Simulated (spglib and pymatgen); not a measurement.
**K₄BeAs₂ structure problem**

An unreduced description of a crystal follows.

```
CELL_PARAMETERS angstrom
     -5.26437    -3.85882    -6.50442
      5.75070     6.97708     1.77800
      3.40289    -1.73204    -4.20945
ATOMIC_POSITIONS crystal
  As 0.59173 0.51311 0.34852
  As 0.27080 0.67358 0.50899
  Be 0.43127 0.59335 0.42876
  K  0.01415 0.80191 0.63732
  K  0.67883 0.96956 0.80497
  K  0.18370 0.21713 0.05254
  K  0.84839 0.38479 0.22020
```

**Question.** What is the symmetry of this crystal? Give space group, standard cell and sites.

**Answer.** Trigonal, point group -3m, Pearson symbol hR7; the primitive cell holds 7 atoms. Sites, in one of the equivalent choices of origin:

Space group R-3m, hexagonal axes (No. 166); a = b = 5.6832 Å, c = 25.8323 Å, α = β = 90.00°, γ = 120.00°

```
atom  site  symmetry       x       y       z
----  ----  --------  ------  ------  ------
K       6c        3m  0.0000  0.0000  0.3762
K       6c        3m  0.0000  0.0000  0.2086
Be      3a       -3m  0.0000  0.0000  0.0000
As      6c        3m  0.0000  0.0000  0.0802
```

Structure: Materials Project mp-29584, relaxed with DFT. Worked out with spglib and pymatgen to 0.01 Å.
